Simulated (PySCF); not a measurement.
Gas-phase reaction: WO2Cl2 + 3 O → WO3 + 2 ClO

Energies from PySCF (xtb for GFN2), thermal terms from the rigid-rotor harmonic-oscillator model, ideal gas at 1 bar. † marks an energy on the PBE0/def2-TZVP geometry and frequencies; other levels use their own. Open shells (unrestricted): O (multiplicity 3, electronic degeneracy 9), ClO (multiplicity 2, electronic degeneracy 4); the rest are closed-shell singlets. GFN2 has no spin-polarisation term. Spin-orbit splitting is ignored; it lowers the true energy and changes the entropy of O, ClO. B3LYP is the form with VWN-RPA correlation. W: scalar-relativistic def2 core potential, no spin-orbit coupling. The harmonic model lacks anharmonicity and excited electronic states, which grow with temperature; levels with a mode under 35 cm⁻¹ are left out. Soft modes under 120 cm⁻¹ make the harmonic entropy rough for WO2Cl2.

| level | ΔE electronic, kJ | ΔH°(298 K), kJ | ΔS°(298 K), J/K | ΔG°(1400 K), kJ |
|---|---|---|---|---|
| B3LYP/def2-TZVP† | -251 | -247 | -87 | -102 |
| GFN2-xTB | -1119 | -1119 | -79 | -990 |
| M06-2X/def2-TZVP† | -198 | -194 | -87 | -49 |
| PBE/def2-SVP | -351 | -347 | -89 | -201 |
| PBE/def2-TZVP† | -388 | -384 | -87 | -240 |
| PBE0/def2-QZVP† | -234 | -230 | -87 | -85 |
| PBE0/def2-TZVP | -225 | -221 | -87 | -77 |
| ωB97M-V/def2-TZVP† | -214 | -210 | -87 | -66 |
ΔH° is lowest at GFN2-xTB and highest at M06-2X/def2-TZVP†. No reference value is set beside these.
